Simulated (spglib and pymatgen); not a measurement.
```cif
data_B2O18Sm6W2
_chemical_formula_sum 'Sm6 B2 W2 O18'
_space_group_name_H-M_alt 'P63'
_space_group_IT_number 173
_space_group_name_Hall 'P 6c'
_cell_length_a 8.70907
_cell_length_b 8.70907
_cell_length_c 5.52149
_cell_angle_alpha 90.000
_cell_angle_beta 90.000
_cell_angle_gamma 120.000
loop_
_atom_site_label
_atom_site_type_symbol
_atom_site_symmetry_multiplicity
_atom_site_Wyckoff_symbol
_atom_site_fract_x
_atom_site_fract_y
_atom_site_fract_z
_atom_site_occupancy
Sm1 Sm 6 c 0.35608 0.08039 0.20481 1
B1 B 2 a 0.00000 0.00000 0.37060 1
W1 W 2 b 0.33333 0.66667 0.24842 1
O1 O 6 c 0.13352 0.51823 0.47528 1
O2 O 6 c 0.20386 0.46480 0.04304 1
O3 O 6 c 0.12738 0.17758 0.36200 1
```

Problem. Compute the powder pattern for Fe Kα radiation (λ = 1.93735 Å).

Solution. Simulated powder pattern, Fe Kα, λ = 1.93735 Å (kinematic, ideal powder, no thermal factors, no anomalous dispersion; the 30 strongest lines at most, above 1 %, up to 2θ = 90°):

```
2θ (°)  d (Å)  I/Imax (%)                    hkl
------  -----  ----------  ---------------------
14.76   7.542          11             (1 0 -1 0)
25.12   4.455          11             (1 0 -1 1)
29.77   3.771          19             (2 0 -2 0)
32.92   3.419          91             (1 1 -2 1)
36.25   3.114         100             (2 0 -2 1)
39.73   2.851          19  (1 2 -3 0)+(2 1 -3 0)
41.08   2.761          24                 (0002)
44.97   2.533          25  (2 1 -3 1)+(1 2 -3 1)
45.32   2.514          25             (3 0 -3 0)
49.10   2.332         4.5             (1 1 -2 2)
51.55   2.228          11             (2 0 -2 2)
55.17   2.092          20  (1 3 -4 0)+(3 1 -4 0)
57.14   2.025         6.2             (2 2 -4 1)
58.48   1.983          24  (1 2 -3 2)+(2 1 -3 2)
59.36   1.956          16  (1 3 -4 1)+(3 1 -4 1)
62.82   1.859          28             (3 0 -3 2)
68.09   1.730         6.4  (3 2 -5 0)+(2 3 -5 0)
69.03   1.710         4.4             (2 2 -4 2)
69.69   1.695          12             (1 1 -2 3)
71.04   1.667          13  (1 3 -4 2)+(3 1 -4 2)
71.70   1.654          16             (2 0 -2 3)
71.84   1.651          33  (3 2 -5 1)+(2 3 -5 1)
77.58   1.546         6.0  (2 1 -3 3)+(1 2 -3 3)
79.91   1.508         3.6             (5 0 -5 0)
82.71   1.466         6.8  (3 2 -5 2)+(2 3 -5 2)
83.47   1.455          19             (5 0 -5 1)
85.63   1.425         4.6  (2 4 -6 0)+(4 2 -6 0)
86.50   1.414         3.9  (1 4 -5 2)+(4 1 -5 2)
89.02   1.382         5.2  (1 3 -4 3)+(3 1 -4 3)
89.13   1.380         3.5                 (0004)
```

Structure: Materials Project mp-561186, relaxed with DFT. (spglib and pymatgen; tolerance 0.01 Å.)
